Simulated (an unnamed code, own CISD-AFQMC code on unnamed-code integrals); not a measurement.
H2Al, SMILES `[AlH2-]` (lower singlet) (charge -1, multiplicity 1). This singlet lies 0.59 eV below the relaxed triplet at the level composite: frozen-core CCSD(T) with HF/aug-cc-pV5Z and the correlation energy extrapolated as X^-3 from aug-cc-pVQZ and aug-cc-pV5Z, plus full CI minus CCSD(T) in aug-cc-pVDZ // B3LYP-D3(BJ)/def2-TZVPD (unnamed code).

Cartesian coordinates (Å):
SMILES: [AlH2-]
```xyz
3

Al    -0.0023     0.7756     0.0000
H     -1.2345    -0.3913     0.0000
H      1.2367    -0.3843     0.0000
```
Charge -1, spin multiplicity 1.

Frozen-core energies in aug-cc-pVTZ from the unnamed code at a geometry from B3LYP-D3(BJ)/def2-TZVPD; the HF reference has <S^2> = 0.00 (restricted, and unstable towards unrestricted orbitals) and the T1 diagnostic is 0.018.

```csv
level,energy (Ha)
HF,-243.03690
MP2,-243.13630
CCSD,-243.16124
```

Estimate the energies of CCSD(T), CCSDT, CCSDT(Q), phaseless AFQMC, CISD trial (own CISD-AFQMC code on the unnamed code integrals; ±0.14 mHa) and CCSDTQ, and give each level's difference from CCSDTQ.


| level | energy (Ha) | difference from CCSDTQ (mHa) |
|---|---|---|
| MP2 | -243.13630 | 29.53 |
| CCSD | -243.16124 | 4.59 |
| CCSD(T) | -243.16481 | 1.02 |
| CCSDT | -243.16563 | 0.20 |
| CCSDT(Q) | -243.16580 | 0.03 |
| phaseless AFQMC, CISD trial (own CISD-AFQMC code on the unnamed code integrals; ±0.14 mHa) | -243.16547 | 0.36 |
| CCSDTQ | -243.16583 | 0.00 |
